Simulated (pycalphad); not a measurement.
Source of the numbers: pycalphad with the COST 507 light-alloy database (1999); pressure 1 atm. These are 1990s assessments: newer ones move some temperatures and phases. Phase fractions are per mole of atoms.

**Question.** Give the equilibrium state of Al-5.57Cu-18.78Mg (at.%) at 580 K.

**Answer.** fcc, fraction 0.543, with 0.07 Cu, 3.7 Mg at.%; TAU, fraction 0.378, with 9.4 Cu, 39.2 Mg at.%; SPHASE, fraction 0.079, with 25.0 Cu, 25.0 Mg at.%.

**Question.** Give the equilibrium state of Al-5.57Cu-18.78Mg (at.%) at 780 K.

**Answer.** liquid, fraction 0.819, with 6.6 Cu, 21.3 Mg at.%; fcc, fraction 0.181, with 0.86 Cu, 7.5 Mg at.%.

Database names, with the compositions (at.%) that they take in these runs: TAU: Al 49-52 Mg 39 Cu 8-11; SPHASE: Al 50 Cu 25 Mg 25.
